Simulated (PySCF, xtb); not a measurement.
CH6AlAsO, SMILES [CH3][Al]([AsH2])[OH].

GFN2-xTB (xtb 6.7.1) at its own geometry gives an orbital gap of 3.54 eV and a dipole moment of 1.16 D.

Geometry optimised at PBE0-D3(BJ)/def2-SVP. The structure was generated by enumeration; whether it is a known compound was not checked. Other conformers were not sampled.

Task: What does PySCF with PBE/def2-TZVP give? (Estimate from the structure and the level; the computed values follow.)

Result: gap 4.69 eV (levels -5.89 and -1.20 eV), dipole 2.09 D.
